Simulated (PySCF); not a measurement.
Gas-phase reaction: 2 InCl2 + 2 H2 ⇌ 2 InH2Cl + Cl2

Computed with PySCF (xtb for GFN2) and rigid-rotor harmonic-oscillator thermochemistry at 1 bar. † marks an energy on the PBE0/def2-TZVP geometry and frequencies; other levels use their own. Open shells (unrestricted): InCl2 (multiplicity 2); the rest are closed-shell singlets. GFN2 has no spin-polarisation term. In: scalar-relativistic def2 core potential, no spin-orbit coupling. InCl2, InH2Cl: computed as isolated molecules; such fragments, hydroxides, amides, oligomers or adducts are transient or little studied in the gas.

```tsv
level	ΔH°(298 K), kJ
GFN2-xTB	269
M06-2X/def2-TZVP†	___
PBE/def2-SVP	272
PBE0/def2-TZVP	251
LDA/def2-TZVP†	___
```

Complete the blanks.


- M06-2X/def2-TZVP†, ΔH°(298 K), kJ: 300
- LDA/def2-TZVP†, ΔH°(298 K), kJ: 198
